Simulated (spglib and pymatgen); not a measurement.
## NaFeF3 structure problem

```cif
data_F12Fe4Na4
_chemical_formula_sum 'Na4 Fe4 F12'
_space_group_name_H-M_alt 'Cmcm'
_space_group_IT_number 63
_space_group_name_Hall '-C 2c 2'
_cell_length_a 3.10761
_cell_length_b 10.13486
_cell_length_c 7.30933
_cell_angle_alpha 90.000
_cell_angle_beta 90.000
_cell_angle_gamma 90.000
loop_
_atom_site_label
_atom_site_type_symbol
_atom_site_symmetry_multiplicity
_atom_site_Wyckoff_symbol
_atom_site_fract_x
_atom_site_fract_y
_atom_site_fract_z
_atom_site_occupancy
Na1 Na 4 c 0.00000 0.24833 0.25000 1
Fe1 Fe 4 a 0.00000 0.00000 0.00000 1
F1 F 4 c 0.00000 0.08579 0.75000 1
F2 F 8 f 0.00000 0.63156 0.05809 1
```

Question: With the formal charges Na +1, Fe +2, F -1, give the electrostatic site potentials and the Ewald energy per formula unit.

Answer: Ewald energy -43.97 eV per NaFeF3 (-4243 kJ/mol). Potentials: Na (4c) -11.75 V, Fe (4a) -20.52 V, F (4c) 12.13 V, F (8f) 11.51 V (zero of potential: the cell average). This is the point-charge term alone, without repulsion, polarisation or covalency.

The structure is the DFT-relaxed one (GGA, GGA+U or r2SCAN) of Materials Project entry mp-1078217. Worked out with spglib and pymatgen to 0.01 Å.
